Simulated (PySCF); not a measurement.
# Exercise with solution: oscillator strength and radiative lifetime

Ga(H)(Me)(vinyl) (C3H7Ga), SMILES [CH3][GaH][CH]=C.

Geometry optimised at r2SCAN-D4/def2-SVP. The structure was generated by enumeration; whether it is a known compound was not checked. One conformer was computed; it need not be the lowest.

PySCF with TDDFT-LC-ωPBE/def2-SVPD puts the first singlet state with f over 0.02 at 6.49 eV (vertical), with the transition dipole (0.086, -1.337, 0.000) in atomic units.

**Question.** Find the oscillator strength, the wavelength and the radiative lifetime that this transition would have in vacuum if emission retraced absorption.

**Answer.** 
|μ|² = 1.7950 au, so |μ| = 3.41 D. ΔE = 6.49/27.211 = 0.2385 hartree. f = (2/3) ΔE |μ|² = 0.285 (the program prints 0.286).
λ = 1239.84/6.49 = 191 nm; ν = 52345 cm⁻¹.
Einstein's coefficient A = 0.6670 ν² f s⁻¹ (ν in cm⁻¹) = 5.2e8 s⁻¹, so τ = 1/A = 1.9 ns. This state is S3; the lower singlets have f = 0.000, 0.001. The figure is the radiative limit of this one transition; relaxation, internal conversion, crossing to triplets and a medium change what is measured.
